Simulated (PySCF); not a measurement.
Gas-phase reaction: 2 NH3 + 6 C2H4 ⇌ N2 + 3 C4H10 (n-butane)

Method: PySCF energies plus ideal-gas RRHO corrections (1 bar). The comparison is the NASA 1993 polynomial table, which mixes measured and estimated data. † marks an energy on the PBE0/def2-TZVP geometry and frequencies; other levels use their own. MP2 and CCSD(T) freeze the core. All species are closed-shell singlets. MP2 isn't extrapolated to the basis-set limit. CCSD(T) isn't extrapolated to the basis-set limit.

Levels: a) BLYP/def2-TZVP†; b) PBE/def2-TZVP†; c) PBE0/def2-TZVP; d) CCSD(T)/def2-SVP†; e) MP2/def2-SVP†.

Order the levels by the distance of their ΔH°(298 K) from the table for this reaction, closest first.

b (-1 kJ), c (-54 kJ), d (-102 kJ), a (+135 kJ), e (-165 kJ)

The table gives -600 kJ. The order holds for this reaction alone, and for the 1993 entries, some of which have been revised since.
